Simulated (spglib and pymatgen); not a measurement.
An unreduced description of a crystal follows.

```cif
data_C4H4K4O10
_chemical_formula_sum 'C4 H4 K4 O10'
_space_group_name_H-M_alt 'P 1'
_space_group_IT_number 1
_cell_length_a 11.60850
_cell_length_b 6.30769
_cell_length_c 5.63475
_cell_angle_alpha 55.964
_cell_angle_beta 66.254
_cell_angle_gamma 90.000
loop_
_space_group_symop_operation_xyz
  'x, y, z'
loop_
_atom_site_label
_atom_site_type_symbol
_atom_site_fract_x
_atom_site_fract_y
_atom_site_fract_z
_atom_site_occupancy
C1 C 0.43799 0.20216 0.18374 1
C2 C 0.04299 0.33872 0.91062 1
C3 C 0.54299 0.48712 0.91062 1
C4 C 0.93799 0.35056 0.18374 1
H1 H 0.79718 0.09034 0.86072 1
H2 H 0.18380 0.59894 0.23364 1
H3 H 0.29718 0.78540 0.86072 1
H4 H 0.68380 0.90388 0.23364 1
K1 K 0.35916 0.51294 0.54732 1
K2 K 0.85916 0.67620 0.54732 1
K3 K 0.12182 0.01308 0.54704 1
K4 K 0.62182 0.17634 0.54704 1
O1 O 0.58200 0.60222 0.00202 1
O2 O 0.39914 0.10996 0.47938 1
O3 O 0.89914 0.14712 0.47938 1
O4 O 0.58184 0.57932 0.61498 1
O5 O 0.08200 0.13222 0.00202 1
O6 O 0.74049 0.09179 0.04718 1
O7 O 0.39898 0.08706 0.09234 1
O8 O 0.08184 0.54216 0.61498 1
O9 O 0.89898 0.55706 0.09234 1
O10 O 0.24049 0.59749 0.04718 1
```

Problem. Find the space group, the conventional cell and the occupied Wyckoff positions.

Solution. Monoclinic, point group 2/m, Pearson symbol mS44; the primitive cell holds 22 atoms. Sites, in one of the equivalent choices of origin:

Space group C2/c (No. 15); a = 9.339 Å, b = 6.308 Å, c = 10.799 Å, α = 90.00°, β = 110.03°, γ = 90.00°

```
atom  site  symmetry       x       y       z
----  ----  --------  ------  ------  ------
K       8f         1  0.3687  0.3316  0.3687
H       8f         1  0.0365  0.4025  0.1933
C       8f         1  0.2342  0.3242  0.0525
O       8f         1  0.1253  0.2686  0.0914
O       8f         1  0.3189  0.4850  0.0915
O       4e         2  0.0000  0.4971  0.2500
```

Structure: Materials Project mp-1190598, relaxed with DFT. By spglib and pymatgen, symprec 0.01 Å.
